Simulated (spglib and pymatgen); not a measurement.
Simulated powder pattern, Fe Kα, λ = 1.93735 Å (kinematic, ideal powder, no thermal factors, no anomalous dispersion; the 14 strongest lines at most, above 1 %, up to 2θ = 90°):

```
2θ (°)  I/Imax (%)
------  ----------
28.45          100
33.49          3.4
35.03           42
40.67           66
44.51          5.7
50.38           40
53.67          2.6
58.87           41
66.66           23
70.38           13
74.02           13
81.11           26
83.72          3.2
88.06          6.5
```

**Question.** To which candidate does the pattern belong?
A) Cs2RbSbCl6, Fm-3m (No. 225), a = b = c = 11.5985 Å, α = β = γ = 90.00°
B) Cs2RbScCl6, Fm-3m (No. 225), a = b = c = 11.1496 Å, α = β = γ = 90.00°
C) Cs2RbErCl6, Fm-3m (No. 225), a = b = c = 11.5283 Å, α = β = γ = 90.00°
D) Cs2RbBiCl6, Fm-3m (No. 225), a = b = c = 11.7139 Å, α = β = γ = 90.00°

**Answer.** B, Cs2RbScCl6, Fm-3m (No. 225), a = b = c = 11.1496 Å, α = β = γ = 90.00°

Other candidates: Cs2RbBiCl6, DFT-relaxed, Materials Project mp-1112129; Cs2RbErCl6, DFT-relaxed, Materials Project mp-1112127; Cs2RbSbCl6, DFT-relaxed, Materials Project mp-1112122.

Structure: Materials Project mp-1112120, relaxed with DFT. Worked out with spglib and pymatgen to 0.01 Å.
